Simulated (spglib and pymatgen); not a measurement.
```yaml
crystal:
  lattice:
    - [5.61547, 0.00000, 0.00000]
    - [0.00000, 3.80146, 0.00000]
    - [0.00000, 0.00000, 5.78901]
  atoms:
    - { symbol: La, position: [0.75000, 0.00000, 0.79310] }
    - { symbol: La, position: [0.25000, 0.00000, 0.20690] }
    - { symbol: Mg, position: [0.25000, 0.50000, 0.69324] }
    - { symbol: Mg, position: [0.75000, 0.50000, 0.30676] }
```

Q: Convert this structure to an XYZ file.

A: 
```xyz
4
Lattice="5.6155 0.0000 0.0000 0.0000 3.8015 0.0000 0.0000 0.0000 5.7890" Properties=species:S:1:pos:R:3 pbc="T T T"
La     4.2116     0.0000     4.5913
La     1.4039     0.0000     1.1977
Mg     1.4039     1.9007     4.0132
Mg     4.2116     1.9007     1.7758
```

The structure is the DFT-relaxed one (GGA, GGA+U or r2SCAN) of Materials Project entry mp-1094739. Analysis: spglib and pymatgen, 0.01 Å.
